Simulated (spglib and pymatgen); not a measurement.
The cell below is in an arbitrary setting: basis, origin, orientation and order of atoms are not standard.

```
CELL_PARAMETERS angstrom
      0.73222     0.40298    -7.55808
    -11.84989     4.11386     2.98029
      6.80896     0.48808     7.95758
ATOMIC_POSITIONS crystal
  K  0.72116 0.67228 0.29345
  K  0.22116 0.17228 0.37379
  Lu 0.72116 0.67228 0.86040
  Lu 0.22116 0.17228 0.80684
  O  0.95484 0.88002 0.91718
  O  0.98748 0.96454 0.75006
  O  0.99802 0.22522 0.60003
  O  0.46034 0.80878 0.17145
  O  0.98198 0.53578 0.29577
  O  0.79006 0.36408 0.52989
  O  0.65226 0.98048 0.76919
  O  0.44430 0.11934 0.77023
  O  0.96034 0.30878 0.37147
  O  0.49802 0.72522 0.89701
  O  0.48748 0.46454 0.47576
  O  0.29006 0.86408 0.89805
  O  0.45484 0.38002 0.19148
  O  0.15226 0.48048 0.13735
  O  0.48198 0.03578 0.49579
  O  0.94430 0.61934 0.06721
  W  0.57570 0.13270 0.23702
  W  0.36662 0.71186 0.43022
  W  0.07570 0.63270 0.74518
  W  0.86662 0.21186 0.92206
```

Find the space group, the conventional cell and the occupied Wyckoff positions.

Monoclinic, point group 2/m, Pearson symbol mS48; the primitive cell holds 24 atoms. Sites, in one of the equivalent choices of origin:

Space group C2/c (No. 15); a = 11.017 Å, b = 10.484 Å, c = 7.419 Å, α = γ = 90.00°, β = 130.76°

```tsv
atom	site	symmetry	x	y	z
K	4e	2	0.0000	0.2098	0.2500
Lu	4e	2	0.0000	0.2232	0.7500
W	8f	1	0.3029	0.0041	0.2896
O	8f	1	0.1380	0.1015	0.6971
O	8f	1	0.3115	0.0659	0.5582
O	8f	1	0.4870	0.1128	0.0423
O	8f	1	0.1987	0.1500	0.1135
```

The structure is the DFT-relaxed one (GGA, GGA+U or r2SCAN) of Materials Project entry mp-18719. By spglib and pymatgen, symprec 0.01 Å.
